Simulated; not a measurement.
Unnamed-code run on GaP (F-43m, 2 atoms in the cell): self-consistent single point.

Computed with PBE with spin-orbit coupling, PAW files (plane waves; the unnamed code).

```yaml
crystal:
  lattice:
    - [0.00000, 2.77978, 2.77978]
    - [2.77978, 0.00000, 2.77978]
    - [2.77978, 2.77978, 0.00000]
  atoms:
    - { symbol: Ga, position: [0.00000, 0.00000, 0.00000] }
    - { symbol: P, position: [0.25000, 0.25000, 0.25000] }
```

Reference input (self-consistent single point, DFT, PBE, plane waves, PAW files): kpoints.mp_grid.grid = 5 5 5; hamiltonian.xc = pbe; hamiltonian.pseudopotentials = {kind: paw} (the program's default PAW files); scf.occupations.method = fixed. This run's input differs from it in these lines:

Input for the unnamed code:
```diff
@@ -15,3 +15,6 @@
     paw: { folder: ./paw }
-    kind: paw
+    kind: paw_fr
+magnetization:
+  noncollinear: true
+  spin_orbit: true
 scf:
```

The program printed (abridged):

```
SCF iter   1: F=—  HF=-4539.736496 eV  |F-HF|=—  |Δ(HF+E_count)|=         —  Δρ=4.50e-2  dr2=6.94e-1  dr2_m=0.00e0 (ungated)  ethr=3.10e-3  |M|=0.00e0 ∫|m|=0.00e0 μB  |m|>n=0.0e0 m-floor=0.0e0 τ_xc=0.0e0  β_m=0.30  ⟨swp⟩=5.4  Hψ=1168  notcnv=0  defer=34
all-band conjugate gradients solve this SCF's bands
preconditioner: auto → none
   [... lines left out ...]
SCF iter   6: F=—  HF=-4539.595923 eV  |F-HF|=—  |Δ(HF+E_count)|=   2.44e-5  Δρ=4.63e-5  dr2=6.16e-7  dr2_m=0.00e0 (ungated)  ethr=3.03e-7  |M|=0.00e0 ∫|m|=0.00e0 μB  |m|>n=0.0e0 m-floor=0.0e0 τ_xc=0.0e0  β_m=0.74  ⟨swp⟩=2.0  Hψ=322  notcnv=0  defer=36
SCF iter   7: F=-4539.595924 eV  HF=-4539.595924 eV  |F-HF|=1.70e-8  |Δ(HF+E_count)|=   7.36e-7  Δρ=5.62e-6  dr2=7.59e-9  dr2_m=0.00e0 (ungated)  ethr=5.56e-10  |M|=0.00e0 ∫|m|=0.00e0 μB  |m|>n=0.0e0 m-floor=0.0e0 τ_xc=0.0e0  ⟨swp⟩=12.8  Hψ=1694  notcnv=0
SCF 1 converged in 7 iterations: F = -4539.595924 eV  dr2 = 7.59e-9
Magnetization: |M| = 0.0000 μB,  M = (+0.0000, +0.0000, +0.0000) μB
Absolute magnetization: 0.0000 μB (∫|m|)
  site 0: m = (+0.0000, +0.0000, +0.0000) μB, |m| = 0.0000 μB  (R = 0.99 Å)
  site 1: m = (+0.0000, +0.0000, +0.0000) μB, |m| = 0.0000 μB  (R = 0.99 Å)
Free energy (F): -4539.595924 eV
Internal energy: -4539.595924 eV  (E = F + TS)
E sigma→0 (E₀):  -4539.595924 eV
Fermi energy:    6.390119 eV
--- Forces (eV/Å), atoms counted from 1 ---
  atom   1  Ga    -0.00000000     0.00000000     0.00000000
  atom   2  P     -0.00000000     0.00000000    -0.00000000
--- Stress (GPa, compression-positive) ---
       -2.018872       0.000000      -0.000000
        0.000000      -2.018872       0.000000
       -0.000000       0.000000      -2.018872
  P = ⅓ Tr σ = -2.0189 GPa (-20.189 kbar)
  The stress holds the Pulay correction. Without it, at fixed plane waves, as pw.x and ABINIT print it: P = -2.0495 GPa
```

The run converged in 7 iterations. Against the reference run the pressure hardly changes (-2.01 to -2.02 GPa) and the gap on the mesh goes from 1.341 to 1.314 eV.

The starting cell comes from a database of computed structures (which also holds hypothetical and non-ambient phases and stackings), without a prior relaxation at this level. Its lattice was rescaled by a random factor within 2.5 % of one. The unnamed code's pressure includes its estimate of the finite-basis (Pulay) stress.
